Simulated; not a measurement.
# 2H-HfBr2 monolayer in a perpendicular field

What dipole does a perpendicular field induce in the 2H-HfBr2 monolayer, and does the gap follow? A positive field points along +c.

Method: plane-wave DFT, PBE-D3(BJ), built-in PAW.

### Step 1. Set-up

The cell holds 3 atoms: 2 Br and 1 Hf. Cell: a = 3.798 Å, b = 3.798 Å, c = 38.442 Å, α = 90.0°, β = 90.0°, γ = 120.0°. Vacuum lies along c.

### Step 2. Relaxation

The starting cell is a guess, so the in-plane lattice and the atoms are relaxed first, with the slab cut off from its images along the normal.

The input, input.yaml:

```yaml
crystal:
  lattice:
    - [3.7983, 0.0, 0.0]
    - [-1.89915, 3.2894242912, 0.0]
    - [0.0, 0.0, 38.441539051]
  atoms:
    - { symbol: Br, position: [0.3333333333, 0.6666666667, 0.4513346871] }
    - { symbol: Hf, position: [0.0, 0.0, 0.5] }
    - { symbol: Br, position: [0.3333333333, 0.6666666667, 0.5486653129] }
  periodic: [true, true, false]
kpoints:
  mp_grid: { grid: [12, 12, 1] }
hamiltonian:
  xc: pbe
  dispersion: d3bj
scf:
  occupations: { method: fermi_dirac, width: 0.05 }
  convergence: { dr2_threshold: 1.0e-09 }
relax:
  f_tol: 0.004
  max_steps: 90
  cell: {}
output:
  write_potential: true
  write_density: true
  volumetric_format: npy
```

Command:

```bash
> dft run input.yaml --threads 2 --pin off --max-ram 3072MiB --backend cpu --events-out ev --progress --plain --runs-dir out
```

Numbers of over 12 decimals in the logs are rounded to 6 here.

Output:

```text
Warning: relax.cell: scf.convergence.dr2_threshold = 1e-9 eV is looser than the 1.5887314832e-10 eV advised for a relaxation that steers and ends on the stress (1e-10 eV for each atom of the cell: 3, times the square of relax.cell.stress_2d_tol = 0.05 N/m over 13.7 Å (the atoms' height at the walk's start and 5 Å past either face), 3.639e-2 GPa, over a crystal's default 0.05). What an SCF threshold leaves in a stress goes as its square root, and in the free energy as the threshold itself, and one threshold admits the most on a small cell: [figures from the program's tests cut] Set scf.convergence.dr2_threshold to 1.5887314832e-10 eV or tighter. [rest of the remark cut]
Engine: dft, aarch64-unknown-linux-gnu
Pseudopotentials: kind: paw
Pseudopotential: Br, paw, valence charge 7, recommended cutoff 420 eV (normal), Br.paw
Pseudopotential: Hf, paw, valence charge 26, recommended cutoff 420 eV (normal), Hf.paw
Functional definition: PBE
  parameter kappa = 0.804
  parameter beta = 0.066725
  exchange = pbe_x(kappa = kappa, mu = beta*pi^2/3)
  correlation = pbe_c(beta = beta)
Crystal: 3 atoms, lattice volume = 480.297 Å³
Basis set: ecut = 420 eV, 9405 PW (Γ), exchange–correlation on 54×54×540 points (8 copies of the dense FFT grid, shifted against one another)
Bands: 24, of which v1, the nominal top of the filled ones, is band 20 counted from 1 (19 counted from 0)
Symmetry: 12 space group operations
Space group: P-6m2 (ITA 187), of the structure as read, at distance tolerance 7.8e-5 Å
k-points: 19 of 144 (time reversal used)
Non-local potential: Br, projectors of the file, l = 0: 2, l = 1: 2, l = 2: 2
Non-local potential: Hf, projectors of the file, l = 0: 3, l = 1: 2, l = 2: 2, l = 3: 3
PAW form: soft (Blöchl's): semilocal exchange-correlation on the pseudo side does not see the compensation charge
PAW one-centre angular grid: Br, 110 points (default); XC on 64 Gauss nodes
PAW one-centre angular grid: Hf, 590 points (default); XC on 64 Gauss nodes
Initial density: superposition of atomic densities (neutral atoms: chi_scale 0, normalization atom), corrected by the library's trained network
Initial wavefunctions: pseudopotential atomic-orbital guess
Functional: x = pbe(κ = 0.804, μ = 0.219515), c = pbe(β = 0.066725)
SCF iter   1: F=—  HF=-21291.215667 eV  |F-HF|=—  |Δ(HF+E_count)|=         —  Δρ=1.46e-3  dr2=1.69e-2  ethr=1.77e-3  ⟨swp⟩=13.5  Hψ=3300  notcnv=0
preconditioner: auto → Resta (q_TF=auto, 1.803 Å⁻¹)  ε∞=1.7  [insulator: Δε(μ)=0.597 eV  Ē_g=11.817 eV  σ=0.050 eV  W_gap=0.99  n_scr=22 (ndim 8)  ℏωp=9.6 eV  f_vac=0.806  D(μ)=0.00/eV (n_scr^D=0)  ε∞_Penn≈1.7  vacuum switching on, ρ_ref=1.0e-2 e/Å³]
SCF iter   2: F=—  HF=-21291.217544 eV  |F-HF|=—  |Δ(HF+E_count)|=   1.88e-3  Δρ=7.36e-4  dr2=3.25e-3  ethr=4.23e-5  ⟨swp⟩=3.0  Hψ=1127  notcnv=0
SCF iter   3: F=—  HF=-21291.218376 eV  |F-HF|=—  |Δ(HF+E_count)|=   8.32e-4  Δρ=3.84e-4  dr2=1.04e-3  ethr=8.14e-6  ⟨swp⟩=3.3  Hψ=921  notcnv=0
SCF iter   4: F=—  HF=-21291.218756 eV  |F-HF|=—  |Δ(HF+E_count)|=   3.80e-4  Δρ=1.24e-4  dr2=3.95e-5  ethr=2.59e-6  ⟨swp⟩=3.1  Hψ=879  notcnv=0
SCF iter   5: F=—  HF=-21291.218876 eV  |F-HF|=—  |Δ(HF+E_count)|=   1.21e-4  Δρ=3.63e-5  dr2=4.11e-6  ethr=9.87e-8  ⟨swp⟩=3.3  Hψ=1092  notcnv=0
SCF iter   6: F=—  HF=-21291.218902 eV  |F-HF|=—  |Δ(HF+E_count)|=   2.50e-5  Δρ=8.65e-6  dr2=2.47e-7  ethr=1.03e-8  ⟨swp⟩=2.9  Hψ=942  notcnv=0
SCF iter   7: F=—  HF=-21291.218902 eV  |F-HF|=—  |Δ(HF+E_count)|=   3.43e-7  Δρ=2.72e-6  dr2=2.51e-8  ethr=6.17e-10  ⟨swp⟩=3.4  Hψ=1042  notcnv=0
SCF iter   8: F=-21291.218902 eV  HF=-21291.218902 eV  |F-HF|=6.70e-9  |Δ(HF+E_count)|=   2.12e-7  Δρ=3.99e-7  dr2=6.08e-10  ethr=2.50e-12  ⟨swp⟩=11.4  Hψ=4719  notcnv=0
SCF 1 converged in 8 iterations: F = -21291.218902 eV  dr2 = 6.08e-10
  greatest PAW one-centre occupation: 0.998 electrons in one spin orbital (limit 2), on the Hf atom at site 1 (counted from 0), in its partial waves of l = 3
relax step   1: F+E_penalty+E_count = -21291.21890209 eV  Δ(F+E_penalty+E_count) = +0.000e0 eV  max|allowed force component| = 8.937e-1 eV/Å  Δτ_max = 0.0000 Å  P = -7.916 N/m  Ω = 480.297 Å³  fix = [c, alpha, beta]  reactions: c -0.000 N/m  (8 SCF iters, accepted)
Crystal: 3 atoms, lattice volume = 434.692 Å³
Basis set: ecut = 420 eV, 8385 PW (Γ), exchange–correlation on 54×54×540 points (8 copies of the dense FFT grid, shifted against one another)
Initial density: handed on by an earlier stage of this run
Initial wavefunctions: those handed on with the density
iter 1 solved again at ethr=1.04e-3 eV; its pass at ethr=3.10e-3 eV (dr2=4.17e-1 eV) is discarded
SCF iter   1: F=—  HF=-21291.813926 eV  |F-HF|=—  |Δ(HF+E_count)|=         —  Δρ=4.86e-3  dr2=4.15e-1  ethr=1.04e-3  ⟨swp⟩=1.9  Hψ=4237  notcnv=0
preconditioner: auto → Resta (q_TF=auto, 1.833 Å⁻¹)  ε∞=1.7  [insulator: Δε(μ)=1.310 eV  Ē_g=12.260 eV  σ=0.050 eV  W_gap=1.00  n_scr=22 (ndim 8)  ℏωp=10.1 eV  f_vac=0.810  D(μ)=0.00/eV (n_scr^D=0)  ε∞_Penn≈1.7  vacuum switching on, ρ_ref=1.1e-2 e/Å³]
SCF iter   2: F=—  HF=-21291.746481 eV  |F-HF|=—  |Δ(HF+E_count)|=   6.74e-2  Δρ=2.31e-3  dr2=8.47e-2  ethr=1.04e-3  ⟨swp⟩=3.9  Hψ=816  notcnv=0  defer=1
SCF iter   3: F=—  HF=-21291.726114 eV  |F-HF|=—  |Δ(HF+E_count)|=   2.04e-2  Δρ=8.80e-4  dr2=2.93e-3  ethr=2.12e-4  ⟨swp⟩=3.4  Hψ=939  notcnv=0
SCF iter   4: F=—  HF=-21291.726241 eV  |F-HF|=—  |Δ(HF+E_count)|=   1.28e-4  Δρ=3.20e-4  dr2=5.57e-4  ethr=7.32e-6  ⟨swp⟩=2.9  Hψ=974  notcnv=0
SCF iter   5: F=—  HF=-21291.726002 eV  |F-HF|=—  |Δ(HF+E_count)|=   2.40e-4  Δρ=9.71e-5  dr2=3.99e-5  ethr=1.39e-6  ⟨swp⟩=2.9  Hψ=991  notcnv=0
SCF iter   6: F=—  HF=-21291.725966 eV  |F-HF|=—  |Δ(HF+E_count)|=   3.56e-5  Δρ=3.46e-5  dr2=3.56e-6  ethr=9.98e-8  ⟨swp⟩=3.0  Hψ=1010  notcnv=0
SCF iter   7: F=—  HF=-21291.725982 eV  |F-HF|=—  |Δ(HF+E_count)|=   1.64e-5  Δρ=5.92e-6  dr2=1.26e-7  ethr=8.89e-9  ⟨swp⟩=3.3  Hψ=1109  notcnv=0
SCF iter   8: F=—  HF=-21291.725982 eV  |F-HF|=—  |Δ(HF+E_count)|=   5.76e-8  Δρ=1.08e-6  dr2=4.55e-9  ethr=3.16e-10  ⟨swp⟩=2.8  Hψ=890  notcnv=0
SCF iter   9: F=-21291.725982 eV  HF=-21291.725982 eV  |F-HF|=3.60e-10  |Δ(HF+E_count)|=  4.07e-10  Δρ=3.06e-7  dr2=5.30e-10  ethr=2.50e-12  ⟨swp⟩=13.7  Hψ=4342  notcnv=0
SCF 2 converged in 9 iterations: F = -21291.725982 eV  dr2 = 5.30e-10
relax step   2: F+E_penalty+E_count = -21291.72598240 eV  Δ(F+E_penalty+E_count) = -5.071e-1 eV  max|allowed force component| = 4.342e-1 eV/Å  Δτ_max = 0.1381 Å  P = -2.679 N/m  Ω = 434.692 Å³  energy of the carried Pulay correction = +8.242e-4 eV  fix = [c, alpha, beta]  reactions: c -0.000 N/m  (9 SCF iters, accepted)
Crystal: 3 atoms, lattice volume = 391.102 Å³
Basis set: ecut = 420 eV, 7617 PW (Γ), exchange–correlation on 54×54×540 points (8 copies of the dense FFT grid, shifted against one another)
iter 1 solved again at ethr=9.57e-5 eV; its pass at ethr=3.10e-3 eV (dr2=3.83e-2 eV) is discarded
SCF iter   1: F=—  HF=-21291.867774 eV  |F-HF|=—  |Δ(HF+E_count)|=         —  Δρ=3.01e-3  dr2=3.97e-2  ethr=9.57e-5  ⟨swp⟩=3.1  Hψ=4501  notcnv=0
preconditioner: auto → Resta (q_TF=auto, 1.866 Å⁻¹)  ε∞=1.7  [insulator: Δε(μ)=0.855 eV  Ē_g=12.265 eV  σ=0.050 eV  W_gap=1.00  n_scr=22 (ndim 8)  ℏωp=10.6 eV  f_vac=0.802  D(μ)=0.00/eV (n_scr^D=0)  ε∞_Penn≈1.7  vacuum switching on, ρ_ref=1.1e-2 e/Å³]
SCF iter   2: F=—  HF=-21291.857930 eV  |F-HF|=—  |Δ(HF+E_count)|=   9.84e-3  Δρ=1.37e-3  dr2=5.44e-3  ethr=9.57e-5  ⟨swp⟩=3.3  Hψ=975  notcnv=0
SCF iter   3: F=—  HF=-21291.857317 eV  |F-HF|=—  |Δ(HF+E_count)|=   6.13e-4  Δρ=3.45e-4  dr2=3.57e-4  ethr=1.36e-5  ⟨swp⟩=2.8  Hψ=893  notcnv=0
SCF iter   4: F=—  HF=-21291.857108 eV  |F-HF|=—  |Δ(HF+E_count)|=   2.08e-4  Δρ=1.56e-4  dr2=5.94e-5  ethr=8.93e-7  ⟨swp⟩=3.2  Hψ=1090  notcnv=0
SCF iter   5: F=—  HF=-21291.857134 eV  |F-HF|=—  |Δ(HF+E_count)|=   2.56e-5  Δρ=3.87e-5  dr2=2.19e-5  ethr=1.48e-7  ⟨swp⟩=3.2  Hψ=1013  notcnv=0
SCF iter   6: F=—  HF=-21291.857125 eV  |F-HF|=—  |Δ(HF+E_count)|=   8.64e-6  Δρ=1.43e-5  dr2=2.12e-6  ethr=5.48e-8  ⟨swp⟩=2.9  Hψ=883  notcnv=0
SCF iter   7: F=—  HF=-21291.857143 eV  |F-HF|=—  |Δ(HF+E_count)|=   1.74e-5  Δρ=5.20e-6  dr2=8.32e-8  ethr=5.30e-9  ⟨swp⟩=2.9  Hψ=821  notcnv=0
SCF iter   8: F=—  HF=-21291.857143 eV  |F-HF|=—  |Δ(HF+E_count)|=   6.50e-8  Δρ=9.22e-7  dr2=2.77e-9  ethr=2.08e-10  ⟨swp⟩=3.3  Hψ=1100  notcnv=0
SCF iter   9: F=-21291.857143 eV  HF=-21291.857143 eV  |F-HF|=1.31e-10  |Δ(HF+E_count)|=   1.30e-9  Δρ=3.52e-7  dr2=3.37e-10  ethr=2.50e-12  ⟨swp⟩=12.5  Hψ=4172  notcnv=0
SCF 3 converged in 9 iterations: F = -21291.857143 eV  dr2 = 3.37e-10
relax step   3: F+E_penalty+E_count = -21291.85714285 eV  Δ(F+E_penalty+E_count) = -1.312e-1 eV  max|allowed force component| = 3.863e-2 eV/Å  Δτ_max = 0.1408 Å  P = +0.963 N/m  Ω = 391.102 Å³  energy of the carried Pulay correction = +1.693e-3 eV  fix = [c, alpha, beta]  reactions: c +0.000 N/m  (9 SCF iters, accepted)
[...]
relax step   4: F+E_penalty+E_count = -21291.86330523 eV  Δ(F+E_penalty+E_count) = -6.162e-3 eV  max|allowed force component| = 2.087e-2 eV/Å  Δτ_max = 0.0204 Å  P = -0.265 N/m  Ω = 400.578 Å³  energy of the carried Pulay correction = +1.497e-3 eV  fix = [c, alpha, beta]  reactions: c -0.000 N/m  (8 SCF iters, accepted)
[...]
relax step   5: F+E_penalty+E_count = -21291.86369020 eV  Δ(F+E_penalty+E_count) = -3.850e-4 eV  max|allowed force component| = 3.625e-3 eV/Å  Δτ_max = 0.0006 Å  P = -0.033 N/m  Ω = 399.061 Å³  energy of the carried Pulay correction = +1.528e-3 eV  fix = [c, alpha, beta]  reactions: c -0.000 N/m  (7 SCF iters, accepted)
Basis set: ecut = 420 eV, 7743 PW (Γ), exchange–correlation on 48×48×540 points (8 copies of the dense FFT grid, shifted against one another)
Initial wavefunctions: pseudopotential atomic-orbital guess (no wavefunctions were taken with the density)
iter 1 solved again at ethr=1.05e-7 eV; its pass at ethr=3.10e-3 eV (dr2=4.18e-5 eV) is discarded
SCF iter   1: F=—  HF=-21291.862107 eV  |F-HF|=—  |Δ(HF+E_count)|=         —  Δρ=4.60e-5  dr2=1.02e-6  ethr=1.05e-7  ⟨swp⟩=6.8  Hψ=5870  notcnv=0
preconditioner: auto → Resta (q_TF=auto, 1.859 Å⁻¹)  ε∞=1.7  [insulator: Δε(μ)=0.852 eV  Ē_g=12.298 eV  σ=0.050 eV  W_gap=1.00  n_scr=22 (ndim 8)  ℏωp=10.5 eV  f_vac=0.804  D(μ)=0.00/eV (n_scr^D=0)  ε∞_Penn≈1.7  vacuum switching on, ρ_ref=1.1e-2 e/Å³]
SCF iter   2: F=—  HF=-21291.862124 eV  |F-HF|=—  |Δ(HF+E_count)|=   1.79e-5  Δρ=3.31e-5  dr2=2.01e-6  ethr=2.54e-9  ⟨swp⟩=3.7  Hψ=1250  notcnv=0
SCF iter   3: F=—  HF=-21291.862125 eV  |F-HF|=—  |Δ(HF+E_count)|=   2.65e-7  Δρ=1.56e-5  dr2=3.39e-7  ethr=2.54e-9  ⟨swp⟩=2.4  Hψ=883  notcnv=0
SCF iter   4: F=—  HF=-21291.862125 eV  |F-HF|=—  |Δ(HF+E_count)|=   3.60e-7  Δρ=6.87e-6  dr2=1.77e-7  ethr=8.48e-10  ⟨swp⟩=3.4  Hψ=921  notcnv=0
SCF iter   5: F=—  HF=-21291.862125 eV  |F-HF|=—  |Δ(HF+E_count)|=   5.15e-8  Δρ=2.36e-6  dr2=5.88e-9  ethr=4.44e-10  ⟨swp⟩=2.9  Hψ=789  notcnv=0
SCF iter   6: F=-21291.862125 eV  HF=-21291.862125 eV  |F-HF|=6.33e-10  |Δ(HF+E_count)|=   1.22e-8  Δρ=5.62e-7  dr2=3.57e-10  ethr=2.50e-12  ⟨swp⟩=14.7  Hψ=5077  notcnv=0
SCF 6 converged in 6 iterations: F = -21291.862125 eV  dr2 = 3.57e-10
  Residual-converged pass: ⟨swp⟩=1.1  Hψ=536  notcnv=0  max |occ|·‖R‖ = 7.0e-9 eV (tolerance 1.0e-8 eV)  dr2=3.57e-10  dr2_onsite=2.14e-10  max |Δocc| = 1.9e-15
relax step   6: F+E_penalty+E_count = -21291.86212517 eV  Δ(F+E_penalty+E_count) = +1.565e-3 eV  max|allowed force component| = 3.518e-3 eV/Å  Δτ_max = 0.0000 Å  P = -0.035 N/m  Ω = 399.061 Å³  fix = [c, alpha, beta]  reactions: c -0.000 N/m  stress off target by 3.54e-2 N/m on what of the cell is left free  SCF on the basis re-selected at this cell (its energy is not comparable with the rows above)  (6 SCF iters)
basis re-selected at this cell: Δ(F+E_penalty+E_count) = +1.565e-3 eV, ΔP = -0.002 N/m vs the last step (what re-selecting the basis moved, of the pressure what is left beyond the Pulay correction that the steps carried, after the strain that the cell walked since its last selection, with what the two solves' SCF thresholds leave and, on support functions, any second-order correction that the steps lacked; it is no measure of the basis error at this ecutwfc). The dense FFT grid was sized anew with the basis: this SCF ran on 24×24×270 points, the steps before it on 27×27×270, so part of this shift can come from that change (see relax.cell in the input reference). [rest of the remark cut]
SCF converged after 6 iterations
Free energy (F): -21291.862125 eV
Harris-Foulkes:  -21291.862125 eV  (|F-HF|=6.33e-10)
Internal energy: -21291.862109 eV  (E = F + TS)
E sigma→0 (E₀):  -21291.862117 eV
Entropy (-TS):   -0.000016 eV (-0.005 meV/atom)
Fermi energy:    -3.021761 eV
--- Per-component energies (eV) ---
  E_band       = -768.711956
  E_kinetic    = 690.693890
  E_local      = -121321.636731  (includes V_loc(G=0)·N_el)
  E_nonlocal   = -1104.171587
  E_hartree    = 60017.674993
  E_xc         = -828.734550
  E_vxc        = -473.347869  (∫ρ·V_xc dr)
  E_paw        = -11419.146494  (= ΣΔE_a)
  E_vpaw       = 1404.398301  (= ΣTr[D̂ρ^β])
  E_aug_tail   = -0.000002  (compensation charges beyond the density's cutoff)
  E_ewald      = 52674.217349
  E_disp       = -0.758977  (pairwise vdW)
  E_smearing   = -0.000016  (= −TS)
  E_closure    = -0.000000  (closes the sum)
  Σ components = -21291.862125   (vs F -21291.862125, Δ=0.00e0)
--- Forces (eV/Å), atoms counted from 1 ---
  atom   1  Br    -0.00000000     0.00000000     0.00351765
  atom   2  Hf     0.00000000     0.00000000    -0.00000000
  atom   3  Br    -0.00000000     0.00000000    -0.00351765
  max |Σ_I F_I| component: 6.48e-17 eV/Å
--- 2D stress c σ (N/m, compression-positive) ---
       -0.035362       0.000000      -0.000000
        0.000000      -0.035362      -0.000000
       -0.000000      -0.000000      -0.000000
  P = ½ c Tr σ = -0.0354 N/m
--- Band table (eV; the first three rows and the last of 19) ---
  k-point 0: bands = [... 16 lower, -7.1689, -6.8928, -6.8928, -4.3177, -2.0675, -2.0675, -1.7656, -1.2693]
  k-point 1: bands = [... 16 lower, -7.1802, -7.1621, -7.0003, -4.2767, -2.2459, -1.9923, -1.3952, -1.3727]
  k-point 2: bands = [... 16 lower, -7.7852, -7.2692, -7.2191, -4.2406, -2.4802, -1.7401, -1.4695, -0.8763]
  k-point 18: bands = [... 16 lower, -9.1871, -9.1331, -8.4419, -3.3945, -1.3621, -1.0210, -0.6914, 0.4869]
  the weakly bound empty levels are not read free of the cell's end (no_gap_told)
--- Relaxed structure (5 steps of the walk, 5 accepted, 1 SCFs on fresh bases) ---
  F+E_penalty+E_count = -21291.86212517 eV   max|allowed force component| = 3.518e-3 eV/Å   (the final SCF, on the basis selected at the relaxed cell)
  cell:  # Å, volume = 399.0614 Å³
    - [3.462216, 0, 0]
    - [-1.731108, 2.998367, 0]
    - [0, 0, 38.441539051]
  atoms:
    - { symbol: Br, position: [0.333333, 0.666667, 0.451780] }
    - { symbol: Hf, position: [0, -2.878355989888597e-17, 0.5] }
    - { symbol: Br, position: [0.333333, 0.666667, 0.548220] }
```

Wall time 60 s (2 threads of Arm Neoverse V2, shared host); peak memory 0.68 GiB; 2 min of CPU time.

The steps of the relaxation:

| step | energy less that of the first step (eV) | largest force component (eV/Å) | volume (Å³) |
| --- | --- | --- | --- |
| 1 | 0.0000 | 0.8937 | 480.30 |
| 2 | -0.5071 | 0.4342 | 434.69 |
| 3 | -0.6382 | 0.0386 | 391.10 |
| 4 | -0.6444 | 0.0209 | 400.58 |
| 5 | -0.6448 | 0.0036 | 399.06 |
| 6* | -0.6432 | 0.0035 | 399.06 |

Relaxation steps marked * repeat the geometry before them on a plane-wave basis chosen anew for their cell, so energy and pressure can jump there.

Forces are held to the 12 operations that the run works with; a distortion that breaks them can't arise in this run.

| cell as run | before | after | change |
| --- | --- | --- | --- |
| a (Å) | 3.798 | 3.462 | -8.8 % |
| b (Å) | 3.798 | 3.462 | -8.8 % |

The atoms that moved most (Å, along periodic axes as changes of fractional coordinates times the final cell, across vacuum about the mean position):

| atom | dx | dy | dz | length |
| --- | --- | --- | --- | --- |
| Br3 | 0.000 | 0.000 | -0.017 | 0.017 |
| Br1 | 0.000 | 0.000 | 0.017 | 0.017 |

Final coordinates:

```xyz
3
Lattice="3.4622 0.0000 0.0000 -1.7311 2.9984 0.0000 0.0000 0.0000 38.4415" Properties=species:S:1:pos:R:3
Br    0.0000    1.9989   17.3671
Hf    0.0000    0.0000   19.2208
Br    0.0000    1.9989   21.0744
```

The lattice constant a goes from 3.798 to 3.462 Å.

(Continued in part 2 of 2.)

[Logs are printed without paths, hosts, clocks, repeated set-up lines and the standing remarks that a program may print on its own settings, such as how far it seeks lower states.]

[Hosts, paths, dates, database ids (printed as entryN), source tags and the programs' standing remarks are cut or masked in the printed files.]

[Maps of the electrostatic potential energy from the program leave out the sawtooth potential of an applied field or a dipole correction, so their vacuum need not be flat; planar profiles and work functions include it.]
